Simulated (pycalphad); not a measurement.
CALPHAD calculation (pycalphad, COST 507 light-alloy database (1999)), 1 atm. These are 1990s assessments: newer ones move some temperatures and phases.

## Mg-0.16Cu-8.05Zn (at.%): equilibrium cooling sequence

```tsv
T (K)	phases above	phases below
854.4	liquid	hcp + liquid
646.5	hcp + liquid	hcp + LAVES_C36 + liquid
641.1	hcp + LAVES_C36 + liquid	hcp + liquid + MGZN
618.5	hcp + liquid + MGZN	hcp + MGZN
```

Changes were sought between steps of 25 K, so a narrower field can be missed.

Database names, with the compositions (at.%) that they take in these runs: MGZN: Zn 49-51 Mg 48 Cu 1-3.
